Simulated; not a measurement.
Bond stretch in PH, triplet.

Computed with: MRCISD+Q = FIC MRCISD+Q on CASSCF(6,5)/cc-pVTZ, frozen core; FCI = full CI/cc-pVTZ, frozen core.

Energies relative to the lowest point of each curve near equilibrium, in kcal/mol:

| R / Å | MRCISD+Q |
|---|---|
| 1.07 | 57.1 |
| 1.33 | 3.0 |
| 1.39 | 0.5 |
| 1.56 | 3.2 |
| 1.66 | 8.5 |
| 2.11 | 38.8 |
| 2.39 | 53.3 |
| 2.54 | 58.7 |
| 2.84 | 65.1 |
| 3.12 | 67.8 |
| 4.29 | 69.9 |
| 5.01 | 69.9 |

Problem. Estimate the FCI values at these points.

Solution. 1.07: 56.6; 1.33: 2.7; 1.39: 0.4; 1.56: 3.1; 1.66: 8.4; 2.11: 38.7; 2.39: 53.2; 2.54: 58.7; 2.84: 65.3; 3.12: 68.0; 4.29: 70.1; 5.01: 70.2 (kcal/mol).
